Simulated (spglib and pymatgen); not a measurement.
```cif
data_Ca6O18Ti6
_chemical_formula_sum 'Ca6 Ti6 O18'
_space_group_name_H-M_alt 'R-3 :H'
_space_group_IT_number 148
_space_group_name_Hall '-R 3'
_cell_length_a 5.34102
_cell_length_b 5.34102
_cell_length_c 15.17368
_cell_angle_alpha 90.000
_cell_angle_beta 90.000
_cell_angle_gamma 120.000
loop_
_atom_site_label
_atom_site_type_symbol
_atom_site_symmetry_multiplicity
_atom_site_Wyckoff_symbol
_atom_site_fract_x
_atom_site_fract_y
_atom_site_fract_z
_atom_site_occupancy
Ca1 Ca 6 c 0.00000 0.00000 0.36332 1
Ti1 Ti 6 c 0.00000 0.00000 0.14921 1
O1 O 18 f 0.32364 0.05541 0.24161 1
```

Problem. Describe the stacking of atomic layers parallel to (001) and the surface mesh of an ideal cut.

Solution. Surface mesh 5.341 Å × 5.341 Å, angle 120.0°, area 24.70 Å². The stacking repeats (up to a lateral shift) every 5.058 Å. Layers (atoms within 0.1 Å grouped), per mesh:

```tsv
layer	height (Å)	atoms	formal charge	gap to next (Å)
1	0.00	O3	-6	0.87
2	0.87	Ti	+4	0.53
3	1.40	Ti	+4	0.87
4	2.27	O3	-6	0.94
5	3.21	Ca	+2	0.91
6	4.12	Ca	+2	0.94
```

With formal charges Ca +2, Ti +4, O -2: the layers are charged, but a repeat unit that starts at layer 3 has no dipole, Tasker type II (non-polar for that cut).

Coordinates from mp-754701 of the Materials Project (computed, not measured). Analysis: spglib and pymatgen, 0.01 Å.
